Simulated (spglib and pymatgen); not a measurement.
Film: Lu(FeSn)6, P6/mmm (No. 191), a = b = 5.4125 Å, c = 8.9378 Å, α = β = 90.00°, γ = 120.00°.

Substrate: Cu, Fm-3m (No. 225), a = b = c = 3.5774 Å, α = β = γ = 90.00°; face (001).

Find a small coincidence cell for low-index faces of Lu(FeSn)6 on Cu (001), and its misfit.

This is not unique; one that fits is lattice matching after Zur and McGill, cells up to 250 Å², about 3 % in length and 1 % in angle, strain as put on the film; geometry alone, chemistry at the interface ignored.

```tsv
film face	film meshes	substrate meshes	area (Å²)	side 1 (Å)	side 2 (Å)	angle (°)	strain 1 (%)	strain 2 (%)
(001)	none	–	–	–	–	–	–	–
(100)	2	15	96.0	10.43	10.43	61.9	-0.2	-0.2
(110)	1	13	83.2	9.12	9.12	90.0	+2.0	-2.7
(101)	4	33	211.2	10.73	20.39	74.7	-0.9	-2.4
```

Cu: Coordinates from mp-30 of the Materials Project (computed, not measured).

The structure is the DFT-relaxed one (GGA, GGA+U or r2SCAN) of Materials Project entry mp-1104975. By spglib and pymatgen, symprec 0.01 Å.
